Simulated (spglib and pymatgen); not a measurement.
A powder of K$_{2}$NaYBr$_{6}$ is cubic.

Simulated powder pattern, Co Kα, λ = 1.79026 Å (kinematic, ideal powder, no thermal factors, no anomalous dispersion; the 18 strongest lines at most, above 1 %, up to 2θ = 90°):

```csv
2θ (°),I/Imax (%)
15.70,14
18.15,46
30.32,5.2
31.71,89
36.77,100
41.30,24
48.38,3.8
52.98,69
55.62,3.3
56.48,12
63.08,36
66.23,23
68.55,2.2
69.31,5.6
78.22,11
81.12,7.4
86.86,15
89.71,33
```

**Question.** What lattice and cell parameters give these lines?

**Answer.** With 1/d² = (h² + k² + l²)/a², the values of sin²θ stand in the ratios 3 : 4 : 11 : 12 : 16 : 20 : 27 : 32 : 35 : 36 : 44 : 48 : 51 : 52 : 64 : 68 : 76 : 80. Centring F, a = b = c = 11.352 Å, α = β = γ = 90.00°. Lines: 15.70° (111), 18.15° (200), 30.32° (311), 31.71° (222), 36.77° (400), 41.30° (420), 48.38° (511)+(333), 52.98° (440), 55.62° (531), 56.48° (442)+(600), 63.08° (622), 66.23° (444), 68.55° (551)+(711), 69.31° (640), 78.22° (800), 81.12° (644)+(820), 86.86° (662), 89.71° (840). The structure behind the pattern has space group Fm-3m (No. 225); the lines alone need not fix it.

The structure is the DFT-relaxed one (GGA, GGA+U or r2SCAN) of Materials Project entry mp-1110888. (spglib and pymatgen; tolerance 0.01 Å.)
